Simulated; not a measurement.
Worked example: self-consistent single point of Hf (P-3m1, 2 atoms in the cell) in the unnamed code.

Level of theory: PBE, PAW files (plane waves; the unnamed code).

```
CELL_PARAMETERS angstrom
      1.60298    -2.77643     0.00000
      1.60298     2.77643     0.00000
      0.00000     0.00000     5.07525
ATOMIC_POSITIONS crystal
  Hf 0.33333 0.66667 0.25985
  Hf 0.66667 0.33333 0.75000
```

Reference input (self-consistent single point, DFT, PBE, plane waves, PAW files): basis.ecutwfc = 420 eV; kpoints.mp_grid.grid = 12 12 7; hamiltonian.xc = pbe; hamiltonian.pseudopotentials = {kind: paw} (the program's default PAW files); scf.occupations.method = fermi_dirac; scf.occupations.width = 0.1 eV. This run's input differs from it in these lines:

Input for the unnamed code:
```diff
@@ -12,3 +12,3 @@
   mp_grid:
-    grid: [12, 12, 7]
+    grid: [20, 20, 12]
 hamiltonian:
@@ -20,4 +20,4 @@
   occupations:
-    method: fermi_dirac
-    width: 0.1
+    method: methfessel_paxton
+    width: 1.0
 output:
```

Output, abridged:

```
SCF iter   1: F=—  HF=-31444.566560 eV  |F-HF|=—  |Δ(HF+E_count)|=         —  Δρ=3.54e-2  dr2=7.10e-1  ethr=3.10e-3  ⟨swp⟩=4.0  Hψ=53714  notcnv=0
all-band conjugate gradients solve this SCF's bands
preconditioner: auto → Kerker (q_TF=auto, 2.793 Å⁻¹)
SCF iter   2: F=—  HF=-31444.433918 eV  |F-HF|=—  |Δ(HF+E_count)|=   1.33e-1  S|Δr|=    0.00e0  Δρ=2.27e-2  dr2=2.91e-1  ethr=1.37e-3  ⟨swp⟩=1.8  Hψ=27015  notcnv=0
   [... lines left out ...]
SCF iter   6: F=—  HF=-31444.341382 eV  |F-HF|=—  |Δ(HF+E_count)|=   2.06e-4  S|Δr|=    0.00e0  Δρ=1.67e-4  dr2=1.02e-5  ethr=6.45e-7  ⟨swp⟩=2.1  Hψ=29122  notcnv=0
SCF iter   7: F=—  HF=-31444.341401 eV  |F-HF|=—  |Δ(HF+E_count)|=   1.86e-5  S|Δr|=    0.00e0  Δρ=4.34e-5  dr2=8.41e-7  ethr=1.95e-8  ⟨swp⟩=2.7  Hψ=31002  notcnv=0
SCF iter   8: F=-31444.341401 eV  HF=-31444.341401 eV  |F-HF|=1.09e-8  |Δ(HF+E_count)|=   7.45e-8  S|Δr|=    0.00e0  Δρ=8.73e-6  dr2=3.65e-8  ethr=1.92e-10  ⟨swp⟩=11.3  Hψ=100105  notcnv=0
SCF 1 converged in 8 iterations: F = -31444.341401 eV  dr2 = 3.65e-8
Stability not checked (fill_not_monotonic)
Free energy (F): -31444.341401 eV
Internal energy: -31444.426574 eV  (E = F + TS)
E sigma→0 (E₀):  -31444.362694 eV
Entropy (-TS):   0.085174 eV (42.587 meV/atom)
Fermi energy:    17.899038 eV
--- Forces (eV/Å), atoms counted from 1 ---
  atom   1  Hf    -0.00000000     0.00000000    -0.20720059
  atom   2  Hf     0.00000000     0.00000000     0.20720059
--- Stress (GPa, compression-positive) ---
       -0.632817      -0.000000       0.000000
       -0.000000      -0.632817      -0.000000
        0.000000       0.000000       0.289057
  P = ⅓ Tr σ = -0.3255 GPa (-3.255 kbar)
  The stress holds the Pulay correction. Without it, at fixed plane waves, as pw.x and ABINIT print it: P = -0.3764 GPa
```

The run converged in 8 iterations. Against the reference run the free energy goes up by 47.6 meV/atom, the pressure goes from -0.09 to -0.33 GPa and the largest force goes from 0.174 to 0.207 eV/Å.

The starting cell has typed, rounded lattice constants, without a prior relaxation at this level. Its lattice was rescaled by up to half a per cent. One atom was moved a little off its site on purpose. The unnamed code's pressure includes its estimate of the finite-basis (Pulay) stress.
